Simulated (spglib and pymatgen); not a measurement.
Space group P-42₁m (No. 113); a = b = 8.4078 Å, c = 5.5838 Å, α = β = γ = 90.00°

| atom | site | symmetry | x | y | z |
|---|---|---|---|---|---|
| Ba | 4e | ..m | 0.1647 | 0.3353 | 0.4914 |
| Mg | 2a | -4.. | 0.0000 | 0.0000 | 0.0000 |
| Ge | 4e | ..m | 0.3590 | 0.1410 | 0.0419 |
| O | 2c | 2.mm | 0.5000 | 0.0000 | 0.1600 |
| O | 4e | ..m | 0.1385 | 0.6385 | 0.2682 |
| O | 8f | 1 | 0.1830 | 0.0788 | 0.1851 |

Task: Expand the sites to the full conventional cell.

Result: 24 atoms, in fractional coordinates:

| atom | x | y | z |
|---|---|---|---|
| Ba | 0.1647 | 0.3353 | 0.4914 |
| Ba | 0.3353 | 0.8353 | 0.5086 |
| Ba | 0.6647 | 0.1647 | 0.5086 |
| Ba | 0.8353 | 0.6647 | 0.4914 |
| Mg | 0.0000 | 0.0000 | 0.0000 |
| Mg | 0.5000 | 0.5000 | 0.0000 |
| Ge | 0.1410 | 0.6410 | 0.9581 |
| Ge | 0.3590 | 0.1410 | 0.0419 |
| Ge | 0.6410 | 0.8590 | 0.0419 |
| Ge | 0.8590 | 0.3590 | 0.9581 |
| O | 0.0000 | 0.5000 | 0.8400 |
| O | 0.5000 | 0.0000 | 0.1600 |
| O | 0.1385 | 0.6385 | 0.2682 |
| O | 0.3615 | 0.1385 | 0.7318 |
| O | 0.6385 | 0.8615 | 0.7318 |
| O | 0.8615 | 0.3615 | 0.2682 |
| O | 0.0788 | 0.8170 | 0.8149 |
| O | 0.1830 | 0.0788 | 0.1851 |
| O | 0.3170 | 0.5788 | 0.8149 |
| O | 0.4212 | 0.3170 | 0.1851 |
| O | 0.5788 | 0.6830 | 0.1851 |
| O | 0.6830 | 0.4212 | 0.8149 |
| O | 0.8170 | 0.9212 | 0.1851 |
| O | 0.9212 | 0.1830 | 0.8149 |

Coordinates from mp-1190545 of the Materials Project (computed, not measured). Worked out with spglib and pymatgen to 0.01 Å.
